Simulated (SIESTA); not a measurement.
SIESTA 5.4.2, DFT, PBE, numerical atomic orbitals DZP, PseudoDojo PBE standard norm-conserving (rewritten from UPF to PSML): ZrO2, atoms displaced (from the phase in space group 62, mp-755759) (O8Zr4), 12 atoms. Basis and mesh were picked for this test and aren't claimed converged.

| Property | Value |
|---|---|
| cell | 10.37, 3.47, 3.79 Å; 90, 90, 90° |
| distance to the nearest atom | 2.02 to 2.11 Å |
| task | scf |
| k mesh | 2×4×4 |
| PAO.BasisSize | DZP |
| PAO.EnergyShift | 0.01 Ry |
| MeshCutoff | 300 Ry |
| ElectronicTemperature | 300 K |
| MaxSCFIterations | 200 |
| SCF.DM.Tolerance | 0.0001 |
| Diag.ParallelOverK | true |
| SolutionMethod | diagon (default) |
| Diag.Algorithm | Divide-and-Conquer (default) |
| SCF.H.Tolerance | 0.001 eV (default) |
| k-points | 23 |
| basis orbitals | 180 |
| electrons | 96 |
| real-space mesh | 120×40×40 |

Settings of this run: SCF.Mixer.Method = linear, SCF.Mixer.Weight = 0.25, SCF.Mixer.History = 6, SCF.Mix = Hamiltonian, SCF.Mix.First = true; 2 ranks.

| iteration | FreeEng (eV) | dDmax | dHmax (eV) |
|---|---|---|---|
| 1 | -9104.924330 | 1.773689 | 10.150053 |
| 2 | -9125.311434 | 0.138844 | 2.953414 |
| 3 | -9126.845966 | 0.047756 | 1.197680 |
| 4 | -9126.953316 | 0.023097 | 0.618064 |
| 5 | -9126.980775 | 0.014067 | 0.363394 |
| 6 | -9126.991556 | 0.008819 | 0.220768 |
| 7 | -9126.995928 | 0.005515 | 0.134478 |
| 8 | -9126.997711 | 0.003459 | 0.081457 |
| 9 | -9126.998443 | 0.002167 | 0.048856 |
| 10 | -9126.998745 | 0.001354 | 0.028905 |
| 11 | -9126.998871 | 0.000843 | 0.016779 |
| 12 | -9126.998924 | 0.000522 | 0.009480 |
| 13 | -9126.998947 | 0.000321 | 0.006201 |
| 14 | -9126.998957 | 0.000196 | 0.004759 |
| 15 | -9126.998962 | 0.000118 | 0.003639 |
| 16 | -9126.998964 | 0.000090 | 0.002774 |
| 17 | -9126.998965 | 0.000078 | 0.002111 |
| 18 | -9126.998965 | 0.000066 | 0.001609 |
| 19 | -9126.998966 | 0.000054 | 0.001224 |
| 20 | -9126.998966 | 0.000044 | 0.000929 |

It converged after 20 SCF iterations.

Problem. The cycle is slow. Which setting should be changed?

Solution. Several could match; the one computed here: SCF.Mixer.Method = Pulay (10 SCF iterations) or SCF.Mixer.Method = Broyden (10 SCF iterations), all else kept. The first change moves the result by: energy equal as printed, forces (largest component) 0.26 meV/Å, pressure under 0.001 GPa. Counts are of single runs.
